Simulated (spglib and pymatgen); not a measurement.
# La10Os2I15: a form to analyse

Space group P-1 (No. 2); a = 10.0993 Å, b = 11.2127 Å, c = 11.9505 Å, α = 91.47°, β = 114.15°, γ = 110.44°

```csv
atom,site,symmetry,x,y,z
La,2i,1,0.2244,0.5830,0.0534
La,2i,1,0.3020,0.9080,0.2765
La,2i,1,0.0873,0.5477,0.3301
La,2i,1,0.1648,0.2506,0.8220
La,2i,1,0.0234,0.2044,0.0933
Os,2i,1,0.0337,0.6773,0.1220
I,2i,1,0.3404,0.4429,0.2996
I,2i,1,0.7892,0.2629,0.1855
I,2i,1,0.1458,0.3852,0.5804
I,2i,1,0.6093,0.2005,0.4656
I,2i,1,0.2693,0.0892,0.0553
I,2i,1,0.4332,0.1541,0.7721
I,2i,1,0.0913,0.0391,0.3399
I,1e,-1,0.5000,0.5000,0.0000
```

Task: Which lines does a powder of this crystal give with Cu Kα radiation (λ = 1.54184 Å)?

Result: Simulated powder pattern, Cu Kα, λ = 1.54184 Å (kinematic, ideal powder, no thermal factors, no anomalous dispersion; the 30 strongest lines at most, above 1 %, up to 2θ = 90°):

```tsv
2θ (°)	d (Å)	I/Imax (%)	hkl
8.27	10.691	31	(001)
8.58	10.300	6.9	(010)
10.02	8.827	28	(-1 0 1)
10.45	8.468	33	(100)
10.59	8.355	8.5	(1 -1 0)
10.69	8.278	16	(0 -1 1)
23.82	3.736	13	(1 -3 0)
23.82	3.735	12	(2 1 -2)
23.88	3.727	12	(2 -1 1)
24.25	3.670	10	(-1 1 3)
27.49	3.245	96	(0 -2 3)
27.56	3.236	100	(121)
28.09	3.177	89	(-3 2 2)
31.03	2.882	6.8	(1 -2 3)+(-3 2 3)
39.01	2.309	35	(1 4 -2)
39.46	2.283	31	(3 -4 1)
39.53	2.280	33	(-4 0 1)
39.63	2.274	35	(104)
39.95	2.257	32	(-3 0 5)+(4 -1 0)
40.00	2.254	33	(-2 4 3)
48.75	1.868	16	(2 -6 0)
48.76	1.867	16	(4 2 -4)
48.88	1.863	16	(4 -2 2)
49.68	1.835	17	(-2 2 6)
56.74	1.622	9.6	(0 -4 6)+(1 6 -2)
56.91	1.618	11	(242)
58.07	1.588	8.4	(-6 4 4)
63.90	1.457	7.3	(2 6 -1)+(1 -5 6)
64.78	1.439	7.3	(225)
64.98	1.435	7.1	(-1 6 4)
```

Structure: Materials Project mp-541553, relaxed with DFT. Worked out with spglib and pymatgen to 0.01 Å.
